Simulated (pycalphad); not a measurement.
# Freezing of Al-Mg alloys with rising Mg

Computed with pycalphad from the COST 507 light-alloy database (1999), at 1 atm. These are 1990s assessments: newer ones move some temperatures and phases. Phase fractions are per mole of atoms.

Scheil-Gulliver runs (no diffusion in the solid, steps of 2 K) beside full equilibrium.

```csv
alloy,liquidus (°C),"Scheil, half solid (°C)","Scheil, 80 % solid (°C)","Scheil, invariant end (°C)",liquid left at that end,equilibrium solidus (°C)
Al-11.02Mg (at.%),609,574,488,450,0.15,508
Al-14.7Mg (at.%),590,541,at the invariant end,450,0.24,468
Al-29.4Mg (at.%),500,at the invariant end,at the invariant end,450,0.69,450
```
